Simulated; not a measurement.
# Mg on Cu(110): change of the work function, part 3 of 4

Wanted: Δφ(θ) for Mg/Cu(110), starting from the hollow site.

Plane-wave DFT, PBE, built-in PAW.

So far, work function, upper face (eV): step 2 (the clean slab) 4.43; step 3 (37 atoms, coverage 0.111 ML, cell 3x3) 3.91.

## (4) The covered slab, k-mesh 6×6×1, coverage 0.25 ML

System of this step: Mg/Cu(110). The cell holds 17 atoms: 16 Cu and 1 Mg. Cell: a = 7.220 Å, b = 5.105 Å, c = 23.533 Å, α = 90.0°, β = 90.0°, γ = 90.0°. Vacuum lies along c.

Another coverage, to see how the dipoles act on each other as their distance changes.

input.yaml

```yaml
crystal:
  lattice:
    - [7.22, 0.0, 0.0]
    - [0.0, 5.1053109602, 0.0]
    - [0.0, 0.0, 23.5327819368]
  atoms:
    - { symbol: Cu, position: [0.25, 0.25, 0.3824452215] }
    - { symbol: Cu, position: [0.0, 0.0, 0.4366813821] }
    - { symbol: Cu, position: [0.25, 0.25, 0.4941487881] }
    - { symbol: Cu, position: [0.0, 0.0, 0.5437113588] }
    - { symbol: Cu, position: [0.25, 0.75, 0.3824452215] }
    - { symbol: Cu, position: [0.0, 0.5, 0.4366813821] }
    - { symbol: Cu, position: [0.25, 0.75, 0.4941487881] }
    - { symbol: Cu, position: [0.0, 0.5, 0.5437113588] }
    - { symbol: Cu, position: [0.75, 0.25, 0.3824452215] }
    - { symbol: Cu, position: [0.5, 0.0, 0.4366813821] }
    - { symbol: Cu, position: [0.75, 0.25, 0.4941487881] }
    - { symbol: Cu, position: [0.5, 0.0, 0.5437113588] }
    - { symbol: Cu, position: [0.75, 0.75, 0.3824452215] }
    - { symbol: Cu, position: [0.5, 0.5, 0.4366813821] }
    - { symbol: Cu, position: [0.75, 0.75, 0.4941487881] }
    - { symbol: Cu, position: [0.5, 0.5, 0.5437113588] }
    - { symbol: Mg, position: [0.25, 0.25, 0.6175547785] }
kpoints:
  mp_grid: { grid: [6, 6, 1] }
hamiltonian:
  xc: pbe
scf:
  occupations: { method: fermi_dirac, width: 0.1 }
  convergence: { dr2_threshold: 1.0e-08 }
efield:
  axis: 3
  dipole_correction: true
  ramp_position: 0.97
  ramp_width: 0.06
relax:
  f_tol: 0.02
  max_steps: 60
  constraints: [{ sites: [0, 1, 4, 5, 8, 9, 12, 13] }]
output:
  dos: { projected: true, e_range: [-8, 4] }
  write_potential: true
  write_density: true
  volumetric_format: npy
  elf: true
```

The run is started by

```bash
dft run input.yaml --threads 4 --pin off --max-ram 16384MiB --backend cpu --events-out ev --progress --plain --runs-dir out
```

Numbers of over 12 decimals in the logs are rounded to 6 here.

What it wrote:

```text
[...]
Crystal: 17 atoms, lattice volume = 867.426 Å³
Basis set: ecut = 420 eV, 16983 PW (Γ), exchange–correlation on 100×72×320 points (8 copies of the dense FFT grid, shifted against one another)
Bands: 189, of which v1, the nominal top of the filled ones, is band 157 counted from 1 (156 counted from 0)
Symmetry: 4 space group operations
[...]
k-points: 16 of 36
[...]
SCF iter   1: F=—  HF=-107919.588258 eV  |F-HF|=—  |Δ(HF+E_count)|=         —  Δρ=1.82e-3  dr2=2.23e-1  ethr=1.77e-3  p=0.178 e·Å  D=3.71e-2 V/Å  ΔV_dip=-0.87 eV  dr2_dipole=4.42e-2  V_vac-E_F(+/−)=3.37/4.24 eV  ⟨swp⟩=9.1  Hψ=13784  notcnv=0  defer=130
[...]
SCF iter  13: F=-107919.600189 eV  HF=-107919.600189 eV  |F-HF|=2.50e-8  |Δ(HF+E_count)|=   7.05e-8  Δρ=6.72e-7  dr2=3.20e-9  ethr=3.18e-12  p=0.203 e·Å  D=4.23e-2 V/Å  ΔV_dip=-1.00 eV  dr2_dipole=4.43e-12  V_vac-E_F(+/−)=3.37/4.37 eV  ⟨swp⟩=17.6  Hψ=22661  notcnv=0
SCF 1 converged in 13 iterations: F = -107919.600189 eV  dr2 = 3.20e-9
[...]
relax step   1: F+E_penalty+E_count = -107919.60018902 eV  Δ(F+E_penalty+E_count) = +0.000e0 eV  max|allowed force component| = 7.968e-1 eV/Å  Δτ_max = 0.0000 Å  (13 SCF iters, accepted)
[...]
SCF iter  12: F=-107919.716310 eV  HF=-107919.716310 eV  |F-HF|=1.75e-8  |Δ(HF+E_count)|=   4.52e-8  Δρ=5.94e-7  dr2=2.27e-9  ethr=3.18e-12  p=0.193 e·Å  D=4.02e-2 V/Å  ΔV_dip=-0.95 eV  dr2_dipole=3.23e-11  V_vac-E_F(+/−)=3.45/4.40 eV  ⟨swp⟩=13.6  Hψ=20321  notcnv=0
SCF 2 converged in 12 iterations: F = -107919.716310 eV  dr2 = 2.27e-9
relax step   2: F+E_penalty+E_count = -107919.71631041 eV  Δ(F+E_penalty+E_count) = -1.161e-1 eV  max|allowed force component| = 2.739e-1 eV/Å  Δτ_max = 0.1950 Å  (12 SCF iters, accepted)
SCF iter   1: F=—  HF=-107919.748346 eV  |F-HF|=—  |Δ(HF+E_count)|=         —  Δρ=1.65e-3  dr2=1.67e-2  ethr=2.50e-5  p=0.193 e·Å  D=4.02e-2 V/Å  ΔV_dip=-0.95 eV  dr2_dipole=5.92e-4  V_vac-E_F(+/−)=3.46/4.41 eV  ⟨swp⟩=5.5  Hψ=10775  notcnv=0  defer=272
[...]
SCF iter  11: F=-107919.742124 eV  HF=-107919.742124 eV  |F-HF|=5.08e-8  |Δ(HF+E_count)|=   1.98e-8  Δρ=7.74e-7  dr2=6.63e-9  ethr=3.18e-12  p=0.182 e·Å  D=3.81e-2 V/Å  ΔV_dip=-0.90 eV  dr2_dipole=1.91e-10  V_vac-E_F(+/−)=3.52/4.41 eV  ⟨swp⟩=12.5  Hψ=22449  notcnv=0
SCF 3 converged in 11 iterations: F = -107919.742124 eV  dr2 = 6.63e-9
relax step   3: F+E_penalty+E_count = -107919.74212380 eV  Δ(F+E_penalty+E_count) = -2.581e-2 eV  max|allowed force component| = 1.362e-1 eV/Å  Δτ_max = 0.1057 Å  (11 SCF iters, accepted)
[...]
relax step   4: F+E_penalty+E_count = -107919.74780120 eV  Δ(F+E_penalty+E_count) = -5.677e-3 eV  max|allowed force component| = 1.083e-1 eV/Å  Δτ_max = 0.0935 Å  (12 SCF iters, accepted)
SCF iter   1: F=—  HF=-107919.756737 eV  |F-HF|=—  |Δ(HF+E_count)|=         —  Δρ=1.42e-3  dr2=8.78e-3  ethr=2.90e-5  p=0.177 e·Å  D=3.70e-2 V/Å  ΔV_dip=-0.87 eV  dr2_dipole=1.79e-4  V_vac-E_F(+/−)=3.53/4.40 eV  ⟨swp⟩=3.0  Hψ=6498  notcnv=0  defer=279
[...]
SCF iter  10: F=-107919.752223 eV  HF=-107919.752223 eV  |F-HF|=6.08e-8  |Δ(HF+E_count)|=   5.47e-8  Δρ=8.89e-7  dr2=5.40e-9  ethr=3.18e-12  p=0.179 e·Å  D=3.73e-2 V/Å  ΔV_dip=-0.88 eV  dr2_dipole=1.15e-10  V_vac-E_F(+/−)=3.53/4.41 eV  ⟨swp⟩=13.4  Hψ=20868  notcnv=0
SCF 5 converged in 10 iterations: F = -107919.752223 eV  dr2 = 5.40e-9
relax step   5: F+E_penalty+E_count = -107919.75222344 eV  Δ(F+E_penalty+E_count) = -4.422e-3 eV  max|allowed force component| = 1.189e-2 eV/Å  Δτ_max = 0.0413 Å  (10 SCF iters, accepted)
[...]
the band table was solved once a step of the walk had ended and its energy, with any forces and stress, was formed, with the checks that follow a solve (12704 applications of the Hamiltonian). They found nothing against the state; the energy, forces and stress were not computed again (output.eigenvalues in the input reference)
[...]
SCF converged after 10 iterations
Free energy (F): -107919.752223 eV
[...]
Internal energy: -107919.518627 eV  (E = F + TS)
E sigma→0 (E₀):  -107919.635425 eV
Entropy (-TS):   -0.233597 eV (-13.741 meV/atom)
Fermi energy:    0.823266 eV
Dipole field:    D = 0.037262 V/Å  (p = 0.178625 e·Å, saw-weighted, corrected)
Work function:   Φ+ = 3.5312 eV   Φ− = 4.4081 eV
[...]
--- Forces (eV/Å), atoms counted from 1 ---
  atom   1  Cu     0.00000000     0.00000000     0.36332194
  atom   2  Cu     0.09767776    -0.03282368    -0.38269728
  atom   3  Cu     0.00000000     0.00000000     0.00340457
  atom   4  Cu     0.00671399    -0.00419847     0.00444780
  atom   5  Cu     0.00000000     0.00000000     0.47563198
  atom   6  Cu     0.09767776     0.03282368    -0.38269728
  atom   7  Cu     0.00000000     0.00000000     0.00023066
  atom   8  Cu     0.00671399     0.00419847     0.00444780
  atom   9  Cu     0.00000000     0.00000000     0.33592165
  atom  10  Cu    -0.09767776    -0.03282368    -0.38269728
  atom  11  Cu     0.00000000     0.00000000    -0.01189472
  atom  12  Cu    -0.00671399    -0.00419847     0.00444780
  atom  13  Cu     0.00000000     0.00000000     0.34613161
  atom  14  Cu    -0.09767776     0.03282368    -0.38269728
  atom  15  Cu     0.00000000     0.00000000     0.00004994
  atom  16  Cu    -0.00671399     0.00419847     0.00444780
  atom  17  Mg     0.00000000     0.00000000     0.00020267
  max |Σ_I F_I| component: 2.38e-6 eV/Å
--- Band table (eV; the first three rows and the last of 16) ---
  k-point 0: bands = [... 153 lower, -0.1540, -0.1161, 0.8572, 0.8584, 1.1292, 1.2984, 1.5361, 1.5795, ... 28 higher]
  k-point 1: bands = [... 153 lower, -0.2096, 0.1332, 0.1749, 0.3435, 0.8159, 0.8513, 1.6508, 1.6592, ... 28 higher]
  k-point 2: bands = [... 153 lower, -0.5361, 0.0614, 0.1563, 0.1916, 0.6951, 0.7273, 1.5123, 2.0905, ... 28 higher]
  k-point 15: bands = [... 153 lower, -0.3514, -0.3477, -0.2513, 0.9570, 1.5740, 1.6145, 1.9742, 2.5175, ... 28 higher]
--- Relaxed structure (5 steps of the walk, 5 accepted, 0 SCFs on fresh bases) ---
  F+E_penalty+E_count = -107919.75222344 eV   max|allowed force component| = 1.189e-2 eV/Å
  atoms:
    - { symbol: Cu, position: [0.25, 0.25, 0.3824452215] }
    - { symbol: Cu, position: [0.0, 0.0, 0.4366813821] }
    - { symbol: Cu, position: [0.25, 0.25, 0.492985] }
    - { symbol: Cu, position: [-0.010517, 0.000784992, 0.544860] }
    - { symbol: Cu, position: [0.25, 0.75, 0.3824452215] }
    - { symbol: Cu, position: [0.0, 0.5, 0.4366813821] }
    - { symbol: Cu, position: [0.25, 0.75, 0.496942] }
    - { symbol: Cu, position: [-0.010517, 0.499215, 0.544860] }
    - { symbol: Cu, position: [0.750000, 0.25, 0.3824452215] }
    - { symbol: Cu, position: [0.5, 0.0, 0.4366813821] }
    - { symbol: Cu, position: [0.750000, 0.25, 0.491894] }
    - { symbol: Cu, position: [0.510517, 0.000784992, 0.544860] }
    - { symbol: Cu, position: [0.750000, 0.75, 0.3824452215] }
    - { symbol: Cu, position: [0.5, 0.5, 0.4366813821] }
    - { symbol: Cu, position: [0.750000, 0.75, 0.491720] }
    - { symbol: Cu, position: [0.510517, 0.499215, 0.544860] }
    - { symbol: Mg, position: [0.25, 0.25, 0.604367] }
```

The job ended after 9.4 min (4 threads of Arm Neoverse V1, shared host; peak memory 4.6 GiB; 37 min of CPU time).

Step by step:

```
step  energy less that of the first step (eV)  largest force component (eV/Å)
   1                                   0.0000                          0.7968
   2                                  -0.1161                          0.2739
   3                                  -0.1419                          0.1362
   4                                  -0.1476                          0.1083
   5                                  -0.1520                          0.0119
```

The run keeps the 4 symmetry operations that it works with, so distortions that break them were not tested.

The atoms that moved most (Å):

```
atom      dx      dy      dz  length
Mg17   0.000   0.000  -0.310   0.310
Cu12   0.076   0.004   0.027   0.081
Cu16   0.076  -0.004   0.027   0.081
 Cu4  -0.076   0.004   0.027   0.081
 Cu8  -0.076  -0.004   0.027   0.081
 Cu7   0.000   0.000   0.066   0.066
Cu15   0.000   0.000  -0.057   0.057
Cu11   0.000   0.000  -0.053   0.053
```

The relaxed structure:

```xyz
17
Lattice="7.2200 0.0000 0.0000 0.0000 5.1053 0.0000 0.0000 0.0000 23.5328" Properties=species:S:1:pos:R:3
Cu    1.8050    1.2763    9.0000
Cu    0.0000    0.0000   10.2763
Cu    1.8050    1.2763   11.6013
Cu   -0.0759    0.0040   12.8221
Cu    1.8050    3.8290    9.0000
Cu    0.0000    2.5527   10.2763
Cu    1.8050    3.8290   11.6944
Cu   -0.0759    2.5486   12.8221
Cu    5.4150    1.2763    9.0000
Cu    3.6100    0.0000   10.2763
Cu    5.4150    1.2763   11.5756
Cu    3.6859    0.0040   12.8221
Cu    5.4150    3.8290    9.0000
Cu    3.6100    2.5527   10.2763
Cu    5.4150    3.8290   11.5715
Cu    3.6859    2.5486   12.8221
Mg    1.8050    1.2763   14.2224
```

Numbers from this step:

* energy at zero smearing: -107919.6354 eV
* work function, upper face: 3.531 eV
* work function, lower face: 4.408 eV
* dipole along the normal: 0.1786 e·Å
* step between the vacuum levels: -0.8769 eV

The density of states has structure finer than the step of the table below, so its rows give means over 0.5 eV, whole bins alone (the curve runs from -8 to 1.98 eV). Peaks (eV: height): -3.04: 68.4, -2.83: 69.7, -2.71: 75.8, -2.59: 66.3, -2.14: 79.1, -1.77: 103, -1.62: 105.

The density of states by energy, zero at the Fermi level; means over each step:

energy (eV), density of states (states/eV a cell) and a bar:
```
     -7.5          2 
     -7.0          2 
     -6.5          2 
     -6.0          2 
     -5.5          5 #
     -5.0          6 ##
     -4.5         17 ######
     -4.0         26 ###########
     -3.5         37 ###############
     -3.0         54 #######################
     -2.5         57 ########################
     -2.0         71 ##############################
     -1.5         55 #######################
     -1.0          7 ##
     -0.5          5 ##
      0.0          7 ##
      0.5          5 ##
      1.0          7 ##
      1.5          7 ##
```

Projected DOS per atom over height of the atomic layer and energy from the Fermi level. Layers: Cu4 Cu4 Cu4 Cu4 Mg from below.

Values in states/eV, 22 rows by 5 columns, each cell a mean:
```
0.26 0.21 0.17 0.20 0.18
0.20 0.16 0.13 0.16 0.22
0.27 0.24 0.19 0.24 0.54
0.22 0.20 0.22 0.21 0.14
0.35 0.32 0.34 0.34 0.26
0.34 0.24 0.29 0.26 0.36
0.49 0.36 0.41 0.34 0.41
4.31 2.46 1.77 1.45 0.21
6.22 3.45 3.93 5.44 0.19
4.02 3.08 3.17 4.45 0.22
3.41 3.77 3.47 4.35 0.20
2.10 3.21 2.73 2.80 0.16
1.11 2.79 2.76 1.98 0.13
0.60 1.80 2.38 1.11 0.25
0.42 0.98 1.21 0.65 0.08
0.24 0.45 0.44 0.35 0.10
0.20 0.31 0.27 0.27 0.13
0.10 0.18 0.19 0.14 0.06
0.05 0.14 0.17 0.08 0.02
0.04 0.14 0.17 0.08 0.02
0.04 0.13 0.16 0.07 0.02
0.04 0.13 0.16 0.06 0.01
```
Columns: height of the atomic layer (Å) from 9 to 14.2 (not evenly spaced); rows upwards: energy from the Fermi level (eV) from -7.96 to 1.95.

ELF in the ca plane at fractional y = 0.250, with atoms of Cu and Mg within 0.2 Å of it. It is the smooth field of the valence electrons, not physical close to the nuclei.

Ten even steps from '0' (0.00) to '9' (0.84), each cell a mean:
```
00000011122322222222223444443210000000000000
00000011112233322223333332211000000000000000
00000111122223222222332221100000000000000000
00000111246322224632222110000000000000000000
00000111379422227952222100000000000000000000
00000111245322224632222110000000000000000000
00000111122223222222332221100000000000000000
00000011112233322223333332211000000000000000
00000011122322222222223444443210000000000000
00000011223322222222234566665431000000000000
00000011122332222223345555677653100000000000
00000111112223322122344211258864210000000000
00000111233222222322331233127875310000000000
00000111268422226852221434305886410000000000
00000111268422226852221434305886410000000000
00000111233222222322331233117875310000000000
00000111112223322122344211258864210000000000
00000011122332222223345556777653100000000000
00000001223322222222234566665431000000000000
```
Columns run along c (16.0 Å, from fractional 0.23 to 0.91 of the cell), rows up along a (7.2 Å). Atoms in or near the plane, at fractional coordinates: Cu at (0.38, 0.25), Cu at (0.49, 0.25), Cu at (0.38, 0.75), Cu at (0.49, 0.75), Mg at (0.60, 0.25).

Electrostatic potential energy in the ca plane at fractional y = 0.250, with atoms of Cu and Mg within 0.2 Å of it. With pseudopotentials it is smooth inside the atoms' cores, unlike the true potential.

Values in eV, 10 rows by 16 columns, each cell a mean:
```
  5   5   4   3   2   1   2   1   4   5   5   5   5   5   5   5
  5   5   1 -26  -9  -8 -27   1   5   5   5   5   5   5   5   5
  5   5  -1 -46 -21 -20 -47  -2   5   5   5   5   5   5   5   5
  5   5   3 -14  -3  -3 -15   2   5   5   5   5   5   5   5   5
  5   5   5   4   2   1   3   1   3   5   5   5   5   5   5   5
  5   5   4   3   2   1   2   1   1   1   3   4   4   5   5   5
  5   5   2 -26  -9  -7 -27  -1 -16 -15   1   4   4   5   5   5
  5   5  -1 -46 -21 -18 -47  -5 -34 -31   0   4   4   5   5   5
  5   5   3 -14  -4  -3 -15   0  -9  -8   2   4   4   5   5   5
  5   5   5   4   2   1   3   1   2   3   4   4   5   5   5   5
```
Columns run along c (16.0 Å, from fractional 0.23 to 0.91 of the cell; values clipped at the 3rd and 97th percentile), rows up along a (7.2 Å). Atoms in or near the plane, at fractional coordinates: Cu at (0.38, 0.25), Cu at (0.49, 0.25), Cu at (0.38, 0.75), Cu at (0.49, 0.75), Mg at (0.60, 0.25).

Valence density in the ca plane at fractional y = 0.250, with atoms of Cu and Mg within 0.2 Å of it. It is the smooth field of the valence electrons, not physical close to the nuclei.

Values in e/Å³, 10 rows by 16 columns, each cell a mean:
```
 0  0  0  0  0  0  0  0  0  0  0  0  0  0  0  0
 0  0  0  5  1  1  5  0  0  0  0  0  0  0  0  0
 0  0  0 23  4  3 23  0  0  0  0  0  0  0  0  0
 0  0  0  1  0  0  1  0  0  0  0  0  0  0  0  0
 0  0  0  0  0  0  0  0  0  0  0  0  0  0  0  0
 0  0  0  0  0  0  0  0  0  0  0  0  0  0  0  0
 0  0  0  4  1  1  4  0  1  1  0  0  0  0  0  0
 0  0  0 23  4  2 24  0  8  6  0  0  0  0  0  0
 0  0  0  1  0  0  2  0  0  0  0  0  0  0  0  0
 0  0  0  0  0  0  0  0  0  0  0  0  0  0  0  0
```
Columns run along c (16.0 Å, from fractional 0.23 to 0.91 of the cell), rows up along a (7.2 Å). Atoms in or near the plane, at fractional coordinates: Cu at (0.38, 0.25), Cu at (0.49, 0.25), Cu at (0.38, 0.75), Cu at (0.49, 0.75), Mg at (0.60, 0.25).

The relaxation took 5 steps and lowered the energy by 0.15 eV; the largest force on the free atoms ends at 0.012 eV/Å.

By hand: a sheet of dipoles makes a step −p/(ε₀A) in the electron's potential. With e/ε₀ = 180.95 V·Å, p = 0.1786 e·Å and A = 36.86 Å², that is −180.95 × (0.1786) / 36.86 = -0.877 eV, and the two vacuum levels of the run differ by -0.877 eV.

The covered face has 3.53 eV, -0.90 eV against the clean one; the bare back face has moved by -0.02 eV, a measure of how thin the slab is.

## (5) The covered slab, k-mesh 6×6×1, coverage 0.5 ML

System of this step: Mg/Cu(110). The cell holds 18 atoms: 16 Cu and 2 Mg. Cell: a = 7.220 Å, b = 5.105 Å, c = 23.533 Å, α = 90.0°, β = 90.0°, γ = 90.0°. Vacuum lies along c.

Another coverage, to see how the dipoles act on each other as their distance changes.

Changes to input.yaml since step 4:

```diff
@@ -23,2 +23,3 @@
     - { symbol: Mg, position: [0.25, 0.25, 0.6175547785] }
+    - { symbol: Mg, position: [0.75, 0.25, 0.6175547785] }
 kpoints:
```

What it wrote:

```text
[...]
Crystal: 18 atoms, lattice volume = 867.426 Å³
Basis set: ecut = 420 eV, 16983 PW (Γ), exchange–correlation on 100×72×320 points (8 copies of the dense FFT grid, shifted against one another)
Bands: 195, of which v1, the nominal top of the filled ones, is band 162 counted from 1 (161 counted from 0)
Symmetry: 8 space group operations
[...]
- { symbol: Cu, position: [0, 0.501486, 0.544859] }
[...]
- { symbol: Cu, position: [0.750000, 0.75, 0.3824452215] }
    - { symbol: Cu, position: [0.5, 0.5, 0.4366813821] }
    - { symbol: Cu, position: [0.750000, 0.75, 0.493822] }
    - { symbol: Cu, position: [0.5, 0.501486, 0.544859] }
    - { symbol: Mg, position: [0.25, 0.25, 0.605962] }
    - { symbol: Mg, position: [0.750000, 0.25, 0.605962] }
[key lines of the parts left out:]
SCF converged after 9 iterations
Free energy (F): -109844.327050 eV
Fermi energy:    1.303845 eV
Dipole field:    D = 0.052260 V/Å  (p = 0.250519 e·Å, saw-weighted, corrected)
Work function:   Φ+ = 3.0476 eV   Φ− = 4.2774 eV
```

Run time: 9.7 min. Hardware: 4 threads; peak memory 4.7 GiB; 38 min of CPU time.

The steps of the relaxation:

```
step  energy less that of the first step (eV)  largest force component (eV/Å)
   1                                   0.0000                          0.7296
   2                                  -0.2142                          0.2771
   3                                  -0.2580                          0.1749
   4                                  -0.2628                          0.0739
   5                                  -0.2640                          0.0017
```

The run keeps the 8 symmetry operations that it works with, so distortions that break them were not tested.

The atoms that moved most (Å):

```
atom     dx      dy      dz  length
Mg18  0.000   0.000  -0.273   0.273
Mg17  0.000   0.000  -0.273   0.273
 Cu3  0.000   0.000  -0.082   0.082
Cu11  0.000   0.000  -0.082   0.082
Cu16  0.000   0.008   0.027   0.028
 Cu8  0.000   0.008   0.027   0.028
 Cu4  0.000  -0.008   0.027   0.028
Cu12  0.000  -0.008   0.027   0.028
```

Final coordinates:

```xyz
18
Lattice="7.2200 0.0000 0.0000 0.0000 5.1053 0.0000 0.0000 0.0000 23.5328" Properties=species:S:1:pos:R:3
Cu    1.8050    1.2763    9.0000
Cu    0.0000    0.0000   10.2763
Cu    1.8050    1.2763   11.5471
Cu    0.0000   -0.0076   12.8220
Cu    1.8050    3.8290    9.0000
Cu    0.0000    2.5527   10.2763
Cu    1.8050    3.8290   11.6210
Cu    0.0000    2.5602   12.8220
Cu    5.4150    1.2763    9.0000
Cu    3.6100    0.0000   10.2763
Cu    5.4150    1.2763   11.5471
Cu    3.6100   -0.0076   12.8220
Cu    5.4150    3.8290    9.0000
Cu    3.6100    2.5527   10.2763
Cu    5.4150    3.8290   11.6210
Cu    3.6100    2.5602   12.8220
Mg    1.8050    1.2763   14.2600
Mg    5.4150    1.2763   14.2600
```

The relaxation took 5 steps and lowered the energy by 0.26 eV; the largest force on the free atoms ends at 0.0017 eV/Å.

The covered face has 3.05 eV, -1.39 eV against the clean one; the bare back face has moved by -0.15 eV, a measure of how thin the slab is.

(Continued in part 4 of 4.)

[Logs are printed without paths, hosts, clocks, repeated set-up lines and the standing remarks that a program may print on its own settings, such as how far it seeks lower states.]

[Hosts, paths, dates, database ids (printed as entryN), source tags and the programs' standing remarks are cut or masked in the printed files.]

[Maps of the electrostatic potential energy from the program leave out the sawtooth potential of an applied field or a dipole correction, so their vacuum need not be flat; planar profiles and work functions include it.]

[The density of states shown here was stored with 400 of the rows of the run's finer table, so its peaks can read low, often by over a quarter, or be missed, and its means over a window can be off by a tenth or more.]
